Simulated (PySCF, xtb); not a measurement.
Bonds broken one at a time in the series Si Br-H. All species are isolated molecules in the gas phase. Strings in code marks are SMILES.

Quantity: homolytic bond dissociation enthalpy at 298 K (no spin–orbit term), in kcal/mol. Thermal and zero-point terms are GFN2-xTB rigid-rotor harmonic values (xtb).

Level 1: BP86/6-31G* // B3LYP-D3(BJ)/def2-TZVP (PySCF)
Level 2: M06-2X/6-31G* // B3LYP-D3(BJ)/def2-TZVP (PySCF)
Level 3: PBE/6-31G* // B3LYP-D3(BJ)/def2-TZVP (PySCF)
Level 4: HF/3-21G // B3LYP-D3(BJ)/def2-TZVP (PySCF)

```tsv
species	level 1	level 2	level 3	level 4
Br–Si bond of `Br[SiH](Br)Br`, giving `Br[SiH]Br` and `[Br]`	86.5	[?]	88.2	46.6
Br–Si bond of `Br[Si](Br)(Br)Br`, giving `Br[Si](Br)Br` and `[Br]`	82.4	81.9	[?]	43.7
Br–Si bond of `Br[SiH2]Br`, giving `[Br]` and `[SiH2]Br`	[?]	87.1	91.0	49.1
```

### Question
What belongs in the gaps?

### Answer

- Br–Si bond of `Br[SiH](Br)Br`, giving `Br[SiH]Br` and `[Br]`, level 2: 84.8
- Br–Si bond of `Br[Si](Br)(Br)Br`, giving `Br[Si](Br)Br` and `[Br]`, level 3: 84.3
- Br–Si bond of `Br[SiH2]Br`, giving `[Br]` and `[SiH2]Br`, level 1: 89.6
